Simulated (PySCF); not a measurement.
Gas-phase reaction: Ga₂H₆ + GaCl₃ = 3 GaH₂Cl

Computed with PySCF and rigid-rotor harmonic-oscillator thermochemistry at 1 bar. † marks an energy on the PBE0/def2-TZVP geometry and frequencies; other levels use their own. MP2 freezes the core. 6-31G* has spherical d functions here. All species are closed-shell singlets. B3LYP is the form with VWN-RPA correlation. Ga: all electrons, no relativistic terms. Ga₂H₆, GaH₂Cl: computed as isolated molecules; such fragments, hydroxides, amides, oligomers or adducts are transient or little studied in the gas. MP2 isn't extrapolated to the basis-set limit.

MP2/def2-SVP† gives ΔH°(298 K) = 72 kJ.

Problem. What do HF/6-31G*, B3LYP/def2-TZVP†, MP2/def2-TZVPP† give?

Solution. HF/6-31G*: 4 kJ; B3LYP/def2-TZVP†: 42 kJ; MP2/def2-TZVPP†: 79 kJ. For scale, ΔH°(298 K) is 72 kJ at this level, 64 kJ at ωB97M-V/def2-TZVP†, and runs from 4 to 112 kJ over the 19 levels computed.
